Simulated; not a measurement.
Defect migration in orthorhombic CsSnBr3: interstitial H, charge state +1. Computed with PBE, PAW (plane waves to 420 eV).

Settings of the input:

Input for a build of the program from before 0.2:
```yaml
basis:
  ecutwfc: 420
  ecutrho_ratio: 4
  xc_grid: 2
kpoints:
  mp_grid: { grid: [1, 1, 1], shift: [0.25, 0.25, 0.25] }
hamiltonian:
  xc: pbe
  dispersion: none
  pseudopotentials: { kind: paw }
total_charge: 1
scf:
  occupations: { method: fermi_dirac, width: 0.01 }
  n_bands: 377
  lower_state_search: "off"
neb:
  images: 5
  f_tol: 0.05
  max_iterations: 50
  parallel_images: "off"
  order_check: false
```

End of the output, shortened:

```
SCF 241 converged in 7 iterations: F = -320831.041133 eV  dr2 = 2.34e-8
SCF 242 converged in 6 iterations: F = -320831.124604 eV  dr2 = 4.46e-8
NEB iter  48: max|band force component| = 8.972e-1 eV/Å  barrier→ = 0.4877 eV  barrier← = 0.4877 eV  CI = image 2  Δτ_max = 0.2000 Å  (35 SCF iters)
SCF 243 converged in 6 iterations: F = -320831.046148 eV  dr2 = 7.23e-8
SCF 244 converged in 7 iterations: F = -320830.460389 eV  dr2 = 7.42e-8
SCF 245 converged in 8 iterations: F = -320830.350592 eV  dr2 = 2.39e-8
SCF 246 converged in 7 iterations: F = -320831.012167 eV  dr2 = 1.31e-8
SCF 247 converged in 7 iterations: F = -320831.129761 eV  dr2 = 1.83e-8
NEB iter  49: max|band force component| = 7.072e-1 eV/Å  barrier→ = 0.5986 eV  barrier← = 0.5986 eV  CI = image 3  Δτ_max = 0.2000 Å  (35 SCF iters)
SCF 248 converged in 6 iterations: F = -320831.062625 eV  dr2 = 6.11e-8
SCF 249 converged in 7 iterations: F = -320830.472808 eV  dr2 = 6.57e-8
SCF 250 converged in 7 iterations: F = -320830.519188 eV  dr2 = 9.89e-8
SCF 251 converged in 8 iterations: F = -320831.023305 eV  dr2 = 1.23e-8
SCF 252 converged in 8 iterations: F = -320831.066075 eV  dr2 = 1.50e-8
NEB iter  50: max|band force component| = 6.938e-1 eV/Å  barrier→ = 0.4764 eV  barrier← = 0.4764 eV  CI = image 2  Δτ_max = 0.2000 Å  (36 SCF iters)
Free energy (F): -320831.066075 eV
Harris-Foulkes:  -320831.066075 eV  (|F-HF|=4.54e-9)
Internal energy: -320831.066075 eV  (E = F + TS)
E sigma→0 (E₀):  -320831.066075 eV
Fermi energy:    4.165698 eV
  max |Σ_I F_I| component: 1.22e-5 eV/Å
  band table: 377 bands, the self-consistency loop's own, not solved further and not probed for missing levels
```

The run ended here. Did the program accept it as a result?

No. It said: NEB band did not converge after 50 iterations: max|band force component| = 6.94e-1 eV/Å (threshold 5.0e-2); raise `neb.max_iterations` in a new run, which can start from the last band evaluated (`neb.initial_path`, with `crystal.atoms` and `neb.final_atoms` set to its first and last images), add images, or start from endpoints closer to local minima.
